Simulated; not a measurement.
# BiN (model cell, started as NiAs type): a soft mode frozen in, part 2 of 2

Aim: this structure of BiN (model cell, started as NiAs type) is to be tested for unstable modes, and one is followed downhill.

DFT PBEsol, scalar-relativistic, plane waves, PAW.

So far. Step 4 (The mode frozen in, largest atomic shift 0.45 Å): The run ends at a pressure of 7.39 GPa, with forces up to 0.062 eV/Å. Step 5 (Energy along the mode, all amplitudes (two of the runs …): The lowest of the steps tried is at 0.45 Å, 88.7 meV/atom below the parent; the bottom of the well need not coincide with a step.

The structure was built from a prototype and need not be the compound's stable phase.

### 6. Relaxing from the distorted cell

Starting from the lowest point found, all atoms and the cell are let go, so that strain and other modes of the same symmetry can join in.

input.yaml reads:

```yaml
crystal:
  lattice:
    - [3.4973696593, 2.9557e-06, 0.0]
    - [-1.7486873894, 3.0288094935, 0.0]
    - [0.0, 0.0, 6.333470015]
  atoms:
    - { symbol: Bi, position: [0.0, 0.0, -0.00476223] }
    - { symbol: Bi, position: [0.0, 0.0, 0.49523777] }
    - { symbol: "N", position: [0.3333333333, 0.6666666667, 0.3210510982] }
    - { symbol: "N", position: [0.6666666667, 0.3333333333, 0.8210510982] }
kpoints:
  mp_grid: { grid: [12, 12, 6] }
hamiltonian:
  xc: pbesol
scf:
  occupations: { method: methfessel_paxton, width: 0.15 }
output:
  forces: true
  stress: true
  eigenvalues: true
relax:
  adjacent_minimum: "off"
  f_tol: 0.002
  max_steps: 120
  cell: { stress_tol: 0.03 }
```

Launch:

```console
dft run input.yaml --threads 4 --pin off --max-ram 7168MiB --backend cpu --events-out ev --progress --plain --runs-dir out
```

Numbers of over 12 decimals in the logs are rounded to 6 here.

The program printed:

```text
[...]
Crystal: 4 atoms, lattice volume = 67.090 Å³
Basis set: ecut = 420 eV, 1311 PW (Γ), exchange–correlation on 48×48×90 points (8 copies of the dense FFT grid, shifted against one another)
Bands: 24, of which v1, the nominal top of the filled ones, is band 20 counted from 1 (19 counted from 0)
Symmetry: 12 space group operations
[...]
k-points: 76 of 864 (time reversal used)
[...]
SCF iter   1: F=—  HF=-25237.992924 eV  |F-HF|=—  |Δ(HF+E_count)|=         —  Δρ=1.58e-2  dr2=2.08e-1  ethr=1.77e-3  ⟨swp⟩=5.6  Hψ=8157  notcnv=0
[...]
SCF iter   7: F=-25237.949900 eV  HF=-25237.949900 eV  |F-HF|=3.42e-10  |Δ(HF+E_count)|=   6.18e-8  S|Δr|=    0.00e0  Δρ=4.19e-6  dr2=1.52e-8  ethr=2.50e-10  ⟨swp⟩=5.9  Hψ=8428  notcnv=0
SCF 1 converged in 7 iterations: F = -25237.949900 eV  dr2 = 1.52e-8
[...]
relax step   1: F+E_penalty+E_count = -25237.94989983 eV  Δ(F+E_penalty+E_count) = +0.000e0 eV  max|allowed force component| = 6.228e-2 eV/Å  Δτ_max = 0.0000 Å  P = +7.393 GPa  Ω = 67.090 Å³  (7 SCF iters, dr2 threshold 1.00e-7 eV, accepted)
Crystal: 4 atoms, lattice volume = 71.787 Å³
Basis set: ecut = 420 eV, 1361 PW (Γ), exchange–correlation on 48×48×90 points (8 copies of the dense FFT grid, shifted against one another)
[...]
iter 1 solved again at ethr=1.41e-4 eV; its pass at ethr=3.10e-3 eV (dr2=5.66e-2 eV) is discarded
[...]
SCF iter   6: F=-25238.113010 eV  HF=-25238.113010 eV  |F-HF|=4.67e-8  |Δ(HF+E_count)|=   6.97e-7  S|Δr|=    0.00e0  Δρ=1.62e-5  dr2=2.13e-7  ethr=1.00e-9  ⟨swp⟩=6.2  Hψ=8929  notcnv=0
SCF 2 converged in 6 iterations: F = -25238.113010 eV  dr2 = 2.13e-7
[...]
relax step   2: F+E_penalty+E_count = -25238.11300951 eV  Δ(F+E_penalty+E_count) = -1.631e-1 eV  max|allowed force component| = 2.055e-1 eV/Å  Δτ_max = 0.0182 Å  P = -0.466 GPa  Ω = 71.787 Å³  energy of the carried Pulay correction = -9.363e-3 eV  (6 SCF iters, dr2 threshold 4.00e-7 eV, accepted)
Crystal: 4 atoms, lattice volume = 72.163 Å³
Basis set: ecut = 420 eV, 1373 PW (Γ), exchange–correlation on 48×48×90 points (8 copies of the dense FFT grid, shifted against one another)
[...]
SCF iter   5: F=-25238.140919 eV  HF=-25238.140919 eV  |F-HF|=2.81e-8  |Δ(HF+E_count)|=   2.61e-7  S|Δr|=    0.00e0  Δρ=1.14e-5  dr2=1.38e-7  ethr=1.00e-9  ⟨swp⟩=6.0  Hψ=8528  notcnv=0
SCF 3 converged in 5 iterations: F = -25238.140919 eV  dr2 = 1.38e-7
[...]
relax step   3: F+E_penalty+E_count = -25238.14091909 eV  Δ(F+E_penalty+E_count) = -2.791e-2 eV  max|allowed force component| = 3.023e-1 eV/Å  Δτ_max = 0.0003 Å  P = -0.929 GPa  Ω = 72.163 Å³  energy of the carried Pulay correction = -1.008e-2 eV  (5 SCF iters, dr2 threshold 4.00e-7 eV, accepted)
[... from here on, the SCF cycles and remarks between the steps are left out ...]
relax step   4: F+E_penalty+E_count = -25238.15077611 eV  Δ(F+E_penalty+E_count) = -9.857e-3 eV  max|allowed force component| = 2.854e-1 eV/Å  Δτ_max = 0.0061 Å  P = -0.864 GPa  Ω = 72.405 Å³  energy of the carried Pulay correction = -1.055e-2 eV  (4 SCF iters, dr2 threshold 4.00e-7 eV, accepted)
relax step   5: F+E_penalty+E_count = -25238.16545195 eV  Δ(F+E_penalty+E_count) = -1.468e-2 eV  max|allowed force component| = 7.573e-3 eV/Å  Δτ_max = 0.0256 Å  P = +0.255 GPa  Ω = 72.828 Å³  energy of the carried Pulay correction = -1.135e-2 eV  (5 SCF iters, dr2 threshold 4.00e-7 eV, accepted)
relax step   6: F+E_penalty+E_count = -25238.16528177 eV  Δ(F+E_penalty+E_count) = +1.702e-4 eV  max|allowed force component| = 5.402e-4 eV/Å  Δτ_max = 0.0008 Å  P = +0.050 GPa  Ω = 73.002 Å³  energy of the carried Pulay correction = -1.168e-2 eV  (4 SCF iters, dr2 threshold 2.18e-7 eV, accepted)
relax step   7: F+E_penalty+E_count = -25238.16520445 eV  Δ(F+E_penalty+E_count) = +7.733e-5 eV  max|allowed force component| = 2.392e-5 eV/Å  Δτ_max = 0.0003 Å  P = +0.001 GPa  Ω = 73.047 Å³  energy of the carried Pulay correction = -1.177e-2 eV  (4 SCF iters, dr2 threshold 6.95e-9 eV, accepted)
relax step   8: F+E_penalty+E_count = -25238.19227458 eV  Δ(F+E_penalty+E_count) = -2.707e-2 eV  max|allowed force component| = 2.625e-3 eV/Å  Δτ_max = 0.0000 Å  P = +0.421 GPa  Ω = 73.047 Å³  stress off target by 9.37e-1 GPa  SCF on the basis re-selected at this cell (its energy is not comparable with the rows above)  (7 SCF iters)
relax step   9: F+E_penalty+E_count = -25238.19346153 eV  Δ(F+E_penalty+E_count) = -1.187e-3 eV  max|allowed force component| = 1.691e-3 eV/Å  Δτ_max = 0.0050 Å  P = +0.079 GPa  Ω = 73.606 Å³  energy of the carried Pulay correction = -1.067e-3 eV  (4 SCF iters, dr2 threshold 4.00e-7 eV, accepted)
relax step  10: F+E_penalty+E_count = -25238.19328439 eV  Δ(F+E_penalty+E_count) = +1.771e-4 eV  max|allowed force component| = 5.410e-4 eV/Å  Δτ_max = 0.0013 Å  P = +0.008 GPa  Ω = 73.742 Å³  energy of the carried Pulay correction = -1.335e-3 eV  (4 SCF iters, dr2 threshold 7.48e-8 eV, accepted)
relax step  11: F+E_penalty+E_count = -25238.19467180 eV  Δ(F+E_penalty+E_count) = -1.387e-3 eV  max|allowed force component| = 4.086e-4 eV/Å  Δτ_max = 0.0000 Å  P = +0.011 GPa  Ω = 73.742 Å³  stress off target by 4.30e-2 GPa  SCF on the basis re-selected at this cell (its energy is not comparable with the rows above)  (6 SCF iters)
relax step  12: F+E_penalty+E_count = -25238.19463510 eV  Δ(F+E_penalty+E_count) = +3.669e-5 eV  max|allowed force component| = 5.770e-4 eV/Å  Δτ_max = 0.0002 Å  P = -0.001 GPa  Ω = 73.765 Å³  energy of the carried Pulay correction = -4.229e-5 eV  (4 SCF iters, dr2 threshold 4.63e-9 eV, accepted)
[...]
SCF iter   1: F=—  HF=-25238.194668 eV  |F-HF|=—  |Δ(HF+E_count)|=         —  Δρ=2.79e-6  dr2=1.28e-9  ethr=4.53e-8  ⟨swp⟩=3.7  Hψ=14296  notcnv=0
eigensolver tolerance schedule: the retry pair's looser diagonalisation over-reported the residual by 14157.87 of it (diagonalisation noise at 0.26 of the residual, at the tolerance the schedule requests for it); recorded, not acted on — ethr = c·dr2/N_el stays at c = 1.0e-1
SCF iter   2: F=—  HF=-25238.194685 eV  |F-HF|=—  |Δ(HF+E_count)|=   1.70e-5  S|Δr|=    0.00e0  Δρ=1.37e-6  dr2=3.72e-10  ethr=3.20e-12  ⟨swp⟩=3.8  Hψ=5040  notcnv=0
[...]
SCF iter   5: F=-25238.194685 eV  HF=-25238.194685 eV  |F-HF|=1.82e-11  |Δ(HF+E_count)|=  7.28e-12  S|Δr|=    0.00e0  Δρ=4.31e-8  dr2=1.05e-12  ethr=1.00e-12  ⟨swp⟩=6.1  Hψ=7986  notcnv=0
SCF 13 converged in 5 iterations: F = -25238.194685 eV  dr2 = 1.05e-12
relax step  13: F+E_penalty+E_count = -25238.19468472 eV  Δ(F+E_penalty+E_count) = -4.962e-5 eV  max|allowed force component| = 5.679e-4 eV/Å  Δτ_max = 0.0000 Å  P = -0.001 GPa  Ω = 73.765 Å³  stress off target by 1.22e-3 GPa  SCF on the basis re-selected at this cell (its energy is not comparable with the rows above)  (5 SCF iters)
[...]
SCF converged after 5 iterations
[...]
Free energy (F): -25238.194685 eV
[...]
Internal energy: -25238.194619 eV  (E = F + TS)
E sigma→0 (E₀):  -25238.194668 eV
Entropy (-TS):   -0.000066 eV (-0.016 meV/atom)
Fermi energy:    11.410323 eV
[...]
--- Forces (eV/Å), atoms counted from 1 ---
  atom   1  Bi     0.00000000     0.00000000    -0.00056789
  atom   2  Bi    -0.00000000    -0.00000000    -0.00056789
  atom   3  N     -0.00000000    -0.00000000     0.00056789
  atom   4  N     -0.00000000     0.00000000     0.00056789
  max |Σ_I F_I| component: 1.33e-8 eV/Å
--- Stress (GPa, compression-positive) ---
       -0.001218       0.000000       0.000000
        0.000000      -0.001218       0.000000
        0.000000      -0.000000       0.000286
  P = ⅓ Tr σ = -0.0007 GPa (-0.007 kbar)
--- Band table (eV; the first three rows and the last of 76) ---
  k-point 0: bands = [... 16 lower, 9.3681, 9.6304, 9.6304, 10.1198, 12.7819, 14.3658, 16.1972, 16.1972]
  k-point 1: bands = [... 16 lower, 9.3860, 9.6127, 9.6127, 10.0715, 12.8510, 14.2050, 16.2255, 16.2255]
  k-point 2: bands = [... 16 lower, 9.4346, 9.5657, 9.5657, 9.9257, 13.0615, 13.8243, 16.3098, 16.3098]
  k-point 75: bands = [... 16 lower, 8.5720, 8.5720, 9.2641, 9.2641, 12.5157, 12.5157, 15.7312, 15.7312]
--- Relaxed structure (10 steps of the walk, 10 accepted, 3 SCFs on fresh bases) ---
  F+E_penalty+E_count = -25238.19468472 eV   max|allowed force component| = 5.679e-4 eV/Å   (the final SCF, on the basis selected at the relaxed cell)
  cell:  # Å, volume = 73.7651 Å³
    - [3.483806, 2.9442595599932925e-6, 4.7366303878336724e-17]
    - [-1.741906, 3.017063, -2.3480397928076862e-17]
    - [8.577676748729134e-17, 4.2404627665179676e-19, 7.017981]
  atoms:
    - { symbol: Bi, position: [-2.1431013003947026e-18, 0, -0.013899] }
    - { symbol: Bi, position: [-2.143101300394692e-18, 0, 0.486101] }
    - { symbol: N, position: [0.333333, 0.666667, 0.330188] }
    - { symbol: N, position: [0.666667, 0.333333, 0.830188] }
```

Run time: 66 s. Hardware: 4 threads of Arm Neoverse N1, shared host; peak memory 0.44 GiB.

Relaxation path:

```csv
step,energy less that of the first step (eV),largest force component (eV/Å),pressure (GPa),volume (Å³)
1,0.0000,0.0623,7.39,67.09
2,-0.1631,0.2055,-0.47,71.79
3,-0.1910,0.3023,-0.93,72.16
4,-0.2009,0.2854,-0.86,72.41
5,-0.2156,0.0076,0.26,72.83
6,-0.2154,0.0005,0.05,73.00
7,-0.2153,0.0000,0.00,73.05
8*,-0.2424,0.0026,0.42,73.05
9,-0.2436,0.0017,0.08,73.61
10,-0.2434,0.0005,0.01,73.74
11*,-0.2448,0.0004,0.01,73.74
12,-0.2447,0.0006,0.00,73.77
13*,-0.2448,0.0006,0.00,73.77
```

Relaxation steps marked * repeat the geometry before them on a plane-wave basis chosen anew for their cell, so energy and pressure can jump there.

Forces are held to the 12 operations that the run works with; a distortion that breaks them can't arise in this run.

```csv
"conventional cell, symmetrised",before,after,change
a (Å),3.497,3.484,-0.4 %
b (Å),3.497,3.484,-0.4 %
c (Å),6.333,7.018,+10.8 %
volume (Å³/atom),16.77,18.44,+10.0 %
```

The atoms that moved most (Å, as changes of fractional coordinates times the final cell):

```
atom     dx     dy      dz  length
  N4  0.000  0.000   0.064   0.064
 Bi1  0.000  0.000  -0.064   0.064
 Bi2  0.000  0.000  -0.064   0.064
  N3  0.000  0.000   0.064   0.064
```

Final coordinates:

```xyz
4
Lattice="3.4838 0.0000 0.0000 -1.7419 3.0171 0.0000 0.0000 0.0000 7.0180" Properties=species:S:1:pos:R:3 pbc="T T T"
Bi    0.0000    0.0000   -0.0975
Bi    0.0000    0.0000    3.4114
N     0.0000    2.0114    2.3173
N     1.7419    1.0057    5.8262
```

This step gave:

- pressure: -7.17e-4 GPa
- volume per atom: 18.44 Å³

The distorted start has space group P6_3mc; the relaxation ends in P6_3mc.

### 7. The new phase in its own primitive cell

The relaxed structure is symmetrised, reduced to its primitive cell and relaxed tightly, as its phonons need.

input.yaml, the sections that differ from step 6:

```yaml
crystal:
  lattice:
    - [3.4838062678, 0.0, 0.0]
    - [-1.7419031339, 3.0170647297, 0.0]
    - [0.0, 0.0, 7.0179805559]
  atoms:
    - { symbol: Bi, position: [0.0, 0.0, 0.9861011469] }
    - { symbol: Bi, position: [0.0, 0.0, 0.4861011469] }
    - { symbol: "N", position: [0.3333333333, 0.6666666667, 0.3301877213] }
    - { symbol: "N", position: [0.6666666667, 0.3333333333, 0.8301877213] }
relax:
  adjacent_minimum: "off"
  f_tol: 0.001
  max_steps: 60
  cell: { stress_tol: 0.01 }
# kpoints, hamiltonian, scf, output: as in step 6
```

The program printed:

```text
[...]
Crystal: 4 atoms, lattice volume = 73.765 Å³
Basis set: ecut = 420 eV, 1421 PW (Γ), exchange–correlation on 48×48×96 points (8 copies of the dense FFT grid, shifted against one another)
Bands: 24, of which v1, the nominal top of the filled ones, is band 20 counted from 1 (19 counted from 0)
Symmetry: 12 space group operations
[...]
k-points: 76 of 864 (time reversal used)
[...]
--- Relaxed structure (1 steps of the walk, 1 accepted, 1 SCFs on fresh bases) ---
[...]
cell:  # Å, volume = 73.7651 Å³
    - [3.483806, 0.0, 0.0]
    - [-1.741903, 3.017065, 0.0]
    - [0.0, 0.0, 7.0179805559]
  atoms:
    - { symbol: Bi, position: [0.0, 0.0, 0.986101] }
    - { symbol: Bi, position: [0.0, 0.0, 0.4861011469] }
    - { symbol: N, position: [0.333333, 0.666667, 0.3301877213] }
    - { symbol: N, position: [0.666667, 0.333333, 0.830188] }
[key lines of the parts left out:]
SCF converged after 6 iterations
Free energy (F): -25238.194685 eV
Fermi energy:    11.410323 eV
P = ⅓ Tr σ = -0.0007 GPa (-0.007 kbar)
```

Elapsed: 12 s, on 4 threads; peak memory 0.42 GiB.

Little changed from the start: no atom moved by 0.005 Å and no cell edge by 0.1 %.

The largest force component left is 0.57 meV/Å and the pressure is -0.001 GPa, within the tolerances set. The cell now holds 18.44 Å³/atom.

### 8. Modes of the new phase

A relaxed structure may still be a saddle point, so its zone-centre modes are computed. No field response is asked, since the mesh shows no gap.

input.yaml: that of step 7 with these lines changed.

```diff
@@ -17,9 +17,4 @@
 output:
-  forces: true
-  stress: true
   eigenvalues: true
-relax:
-  adjacent_minimum: "off"
-  f_tol: 0.001
-  max_steps: 60
-  cell: { stress_tol: 0.01 }
+phonons:
+  method: dfpt
```

The program printed:

```text
[...]
Crystal: 4 atoms, lattice volume = 73.765 Å³
Basis set: ecut = 420 eV, 1421 PW (Γ), exchange–correlation on 48×48×96 points (8 copies of the dense FFT grid, shifted against one another)
Bands: 24, of which v1, the nominal top of the filled ones, is band 20 counted from 1 (19 counted from 0)
Symmetry: 12 space group operations
k-points: 242 of 864 (irreducible under 2 space group operations, time reversal used)
[...]
SCF iter   1: F=—  HF=-25238.242254 eV  |F-HF|=—  |Δ(HF+E_count)|=         —  Δρ=1.61e-2  dr2=2.45e-1  ethr=1.77e-3  ⟨swp⟩=5.8  Hψ=26834  notcnv=0
[...]
SCF iter  10: F=-25238.194685 eV  HF=-25238.194685 eV  |F-HF|=1.82e-11  |Δ(HF+E_count)|=  7.28e-12  S|Δr|=    0.00e0  Δρ=3.81e-8  dr2=1.67e-12  ethr=1.00e-12  ⟨swp⟩=6.1  Hψ=27884  notcnv=0
SCF 1 converged in 10 iterations: F = -25238.194685 eV  dr2 = 1.67e-12
[...]
DFPT response loops at Γ: preconditioner auto → Kerker (q_TF=auto, 2.464 Å⁻¹) (partly filled bands, converged f_vac=0.005); β = 1.00, the filter's whole step (`scf.mixing.beta` (0.50) is not read by the response loops under this deck's `scf.mixing.preconditioner`; to damp them name `kerker` or `kerker_dos`, under which they read `scf.mixing.beta`, and type it under 1.00, their step now; both keys bind the ground state too); Broyden in place of MSR1
SCF converged after 10 iterations
[...]
Free energy (F): -25238.194685 eV
[...]
Internal energy: -25238.194619 eV  (E = F + TS)
E sigma→0 (E₀):  -25238.194668 eV
Entropy (-TS):   -0.000066 eV (-0.016 meV/atom)
Fermi energy:    11.410323 eV
[...]
--- Band table (eV; the first three rows and the last of 242) ---
  k-point 0: bands = [... 16 lower, 9.3681, 9.6304, 9.6304, 10.1198, 12.7819, 14.3658, 16.1972, 16.1972]
  k-point 1: bands = [... 16 lower, 9.3860, 9.6127, 9.6127, 10.0715, 12.8510, 14.2050, 16.2255, 16.2255]
  k-point 2: bands = [... 16 lower, 9.4346, 9.5657, 9.5657, 9.9257, 13.0615, 13.8243, 16.3098, 16.3098]
  k-point 241: bands = [... 16 lower, 7.8509, 7.8509, 9.8880, 9.8880, 13.0424, 13.0424, 15.3074, 15.3074]
--- Phonons (Γ-DFPT): 4 representative perturbations + reference, on 242 of 864 k-points (Σ response iterations 12) ---
  k mesh reduced under 2 symmetry operations, with k and −k counted as one. Each operation leaves every solved perturbation unchanged. A smaller set is not used because it would not reduce the number of displacements times k-points to solve
  ASR residual: 2.370e-5 → 0.000e0 eV/Å²; symmetrization residual: 4.780e-6 eV/Å²
  ASR residual per site (eV/Å²): 2.37e-5 2.37e-5 6.98e-6 6.98e-6
[...]
non-analytic LO–TO correction: not included (Born effective charges unavailable; polar crystals: no LO–TO splitting at Γ)
```

Wall time 95 s (4 threads); peak memory 1.7 GiB; 6 min of CPU time.

Numbers from this step:

```
sum-rule residual before enforcement                    : 2.37e-5 eV/Å²
point group                                             : 6mm
highest optical mode at the zone centre (no LO-TO term) : 438.6 cm⁻¹
lowest optical zone-centre mode                         : 14.95 cm⁻¹
```

Patterns of degenerate modes are one choice out of their space. Modes at Γ, with each element's share of the kinetic energy:

| mode | frequency (cm⁻¹) | symmetry | Bi % | N % |
| --- | --- | --- | --- | --- |
| 1 | 0.0 | acoustic | 94 | 6 |
| 2 | 0.0 | acoustic | 94 | 6 |
| 3 | 0.0 | acoustic | 94 | 6 |
| 4 | 14.9 | E2 | 95 | 5 |
| 5 | 14.9 | E2 | 95 | 5 |
| 6 | 104.0 | B1 | 95 | 5 |
| 7 | 346.1 | E1 | 6 | 94 |
| 8 | 346.1 | E1 | 6 | 94 |
| 9 | 377.2 | A1 | 6 | 94 |
| 10 | 378.9 | E2 | 5 | 95 |
| 11 | 378.9 | E2 | 5 | 95 |
| 12 | 438.6 | B1 | 5 | 95 |

Displacements in mode 4 (14.9 cm⁻¹), the largest set to 1:
```
Bi1 -1.00 -0.30  0.00
Bi2  1.00  0.30  0.00
N3   0.86  0.25  0.00
N4  -0.86 -0.25  0.00
```

Displacements in mode 6 (104.0 cm⁻¹), the largest set to 1:
```
Bi1  0.00  0.00  1.00
Bi2  0.00  0.00 -1.00
N3   0.00  0.00 -0.90
N4   0.00  0.00  0.90
```

Before it was imposed, the acoustic sum rule was missed by 2.4e-5 eV/Å². Small misses are needed for a sound result but don't prove that mesh and cutoff are converged. The lowest optical mode is real, 14.9 cm⁻¹.

### 9. Outcome

```json
{"unstable mode of the parent": "q = (0, 0, 0), 278i cm⁻¹", "depth at the lowest point sampled": "88.7 meV/atom", "largest atomic shift at that point": "0.45 Å", "space group reached (within 0.01 Å)": "P6_3mc", "energy gained over the parent (first relaxation, on the mesh of the frozen mode)": "150 meV/atom", "volume per atom, phase reached": "18.4 Å³", "lowest optical zone-centre mode, phase reached": "14.9 cm⁻¹", "highest optical mode at the zone centre (no LO-TO term), phase reached": "439 cm⁻¹"}
```

Along this mode the structure falls into P6_3mc, 150 meV/atom below the parent. At the parent's cell the well is 88.7 meV/atom deep on the steps tried, with its lowest point at a shift of 0.45 Å. Relaxing atoms and cell changes the gain by +61.24 meV/atom against the lowest step (energies at zero smearing). The new phase has no imaginary mode at the zone centre of its cell; other wavevectors were not checked. Of the 2 patterns followed to their end from this parent, this one reaches the lowest energy. Each path keeps the symmetry of its pattern, so a lower phase may lie along a pattern not tried. The q mesh is too sparse to interpolate, so only the solved wavevectors are given. With no gap, or one that is small against the smearing, the frequencies hang on the k mesh and the smearing, most of all near Kohn anomalies. An optical mode within 15 cm⁻¹ of zero is at the mercy of small errors in the force constants, and even its sign is uncertain. Spin-orbit coupling is left out, which can matter for the heavy elements here. The starting cell was built on a prototype and not taken from a measurement, so the phase need not exist.

[Logs are printed without paths, hosts, clocks, repeated set-up lines and the standing remarks that a program may print on its own settings, such as how far it seeks lower states.]

[Hosts, paths, dates, database ids (printed as entryN), source tags and the programs' standing remarks are cut or masked in the printed files.]
